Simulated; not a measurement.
Caution, from a PySCF single point (PBE0-D3(BJ)/def2-TZVPD) at this geometry: the highest occupied level lies above zero, so the state may not be bound. This triplet is an excited state, 0.92 eV above the relaxed singlet at the level frozen-core CCSD(T)/aug-cc-pVDZ // PBE0-D3(BJ)/def2-TZVPD (unnamed code).

A geometry relaxed with PBE0-D3(BJ)/def2-TZVPD run with the unnamed code, charge -1, multiplicity 3:

```xyz
5

C     -0.7508     0.1318     0.0949
O     -1.8126     0.6696     0.4412
F      2.2146    -0.5560    -0.3806
H     -0.8106    -0.8348    -0.4857
Al     1.1593     0.5893     0.3303
```

Question: Write the SMILES of this molecule.

Answer: `O=[CH][Al-][F]`
